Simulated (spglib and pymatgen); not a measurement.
A powder of NdGa3Ag is tetragonal.

Simulated powder pattern, Cu Kα, λ = 1.54184 Å (kinematic, ideal powder, no thermal factors, no anomalous dispersion; the 18 strongest lines at most, above 1 %, up to 2θ = 90°):

| 2θ (°) | I/Imax (%) |
|---|---|
| 28.30 | 27 |
| 32.48 | 79 |
| 33.12 | 100 |
| 40.45 | 71 |
| 44.87 | 16 |
| 47.79 | 33 |
| 52.80 | 39 |
| 58.53 | 23 |
| 60.40 | 13 |
| 64.35 | 26 |
| 68.55 | 8.7 |
| 68.92 | 23 |
| 71.77 | 6.0 |
| 78.82 | 7.3 |
| 82.72 | 10 |
| 85.77 | 15 |
| 87.47 | 7.4 |
| 89.08 | 8.8 |

Index the lines and give the lattice centring and cell parameters.

Centring I, a = b = 4.4604 Å, c = 10.5214 Å, α = β = γ = 90.00°. Lines: 28.30° (110), 32.48° (103), 33.12° (112), 40.45° (200), 44.87° (114), 47.79° (105), 52.80° (213), 58.53° (220), 60.40° (116), 64.35° (215), 68.55° (303), 68.92° (312), 71.77° (008), 78.82° (305), 82.72° (323), 85.77° (208), 87.47° (400), 89.08° (316). The structure behind the pattern has space group I4mm (No. 107); the lines alone need not fix it.

Coordinates from mp-1220217 of the Materials Project (computed, not measured). Analysis: spglib and pymatgen, 0.01 Å.
